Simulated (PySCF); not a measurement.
Gas-phase reaction: 2 AlO ⇌ Al2O + O

Energies from PySCF (xtb for GFN2), thermal terms from the rigid-rotor harmonic-oscillator model, ideal gas at 1 bar. The comparison is the NASA 1993 polynomial table, which mixes measured and estimated data. After a fit of one offset per element over all species, the range-separated, M06-2X, PBE0/def2-QZVP and CCSD(T)/def2-TZVPP enthalpies, where run, lie to one side of the table for Al2O (-34 kJ/mol): a fault of the table's entry, another state or a shared error of the levels is possible; this was not checked at source. † marks an energy on the PBE0/def2-TZVP geometry and frequencies; other levels use their own. 6-31G* has spherical d functions here. Open shells (unrestricted): AlO (multiplicity 2), O (multiplicity 3); the rest are closed-shell singlets. GFN2 has no spin-polarisation term. Spin-orbit splitting is ignored; it lowers the true energy and changes the entropy of O. B3LYP is the form with VWN-RPA correlation. The table's entry may be an old estimate for AlO, Al2O (not checked at source).

| level | ΔH°(298 K), kJ |
|---|---|
| table | -29.9 |
| B3LYP/6-31G* | -49.0 |
| B3LYP/def2-TZVP† | -31.0 |
| BLYP/def2-TZVP† | … |
| GFN2-xTB | 497.0 |
| PBE/def2-TZVP† | … |
| PBE0/def2-QZVP† | -42.3 |
| PBE0/def2-TZVP | … |
| r2SCAN/def2-TZVP† | … |
| LDA/def2-TZVP† | 76.4 |
| ωB97M-V/def2-TZVP† | -75.5 |

Complete the blanks.


- BLYP/def2-TZVP†, ΔH°(298 K), kJ: 34.3
- PBE/def2-TZVP†, ΔH°(298 K), kJ: 39.3
- PBE0/def2-TZVP, ΔH°(298 K), kJ: -47.5
- r2SCAN/def2-TZVP†, ΔH°(298 K), kJ: 4.1
